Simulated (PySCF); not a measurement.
Gas-phase reaction: B₂O₂ + 4 OH + H₂ ⇌ 2 B(OH)₃

Computed with PySCF and rigid-rotor harmonic-oscillator thermochemistry at 1 bar. † marks an energy on the PBE0/def2-TZVP geometry and frequencies; other levels use their own. CCSD(T) freezes the core. 6-31G* has spherical d functions here. Open shells (unrestricted): OH (multiplicity 2, electronic degeneracy 4); the rest are closed-shell singlets. Spin-orbit splitting is ignored; it lowers the true energy and changes the entropy of OH. B3LYP is the form with VWN-RPA correlation. CCSD(T) isn't extrapolated to the basis-set limit; its ΔH°(298 K) is -1632.3 kJ in def2-SVP and -1664.4 kJ in def2-TZVPP. The harmonic model lacks anharmonicity and excited electronic states, which grow with temperature; levels with a mode under 35 cm⁻¹ are left out. Internal rotation in B(OH)₃ is treated as a harmonic vibration of one conformer, which makes the entropy rough. Warning, large T1 diagnostic: B₂O₂ (CCSD(T)/def2-SVP†, CCSD(T)/def2-TZVPP†).

ΔH° and ΔS° at 298 K: B3LYP/def2-TZVP† -1624 kJ, -574 J/K; CCSD(T)/def2-SVP† -1632 kJ, -574 J/K; CCSD(T)/def2-TZVPP† -1664 kJ, -574 J/K; HF/6-31G* -1290 kJ, -575 J/K; PBE/def2-SVP -1761 kJ, -572 J/K.

Problem. With the heat capacities included, give log10 K (1 bar) at 600, 800, 1000, 1600, 2000 K from B3LYP/def2-TZVP†, CCSD(T)/def2-SVP†, CCSD(T)/def2-TZVPP†, HF/6-31G*, PBE/def2-SVP.

Solution. 
```tsv
T (K)	B3LYP/def2-TZVP†	CCSD(T)/def2-SVP†	CCSD(T)/def2-TZVPP†	HF/6-31G*	PBE/def2-SVP
600	111.0	111.7	114.5	81.8	123.0
800	75.5	76.0	78.1	53.4	84.5
1000	54.2	54.6	56.3	36.5	61.4
1600	22.4	22.6	23.7	11.2	27.0
2000	11.9	12.1	12.9	2.8	15.6
```
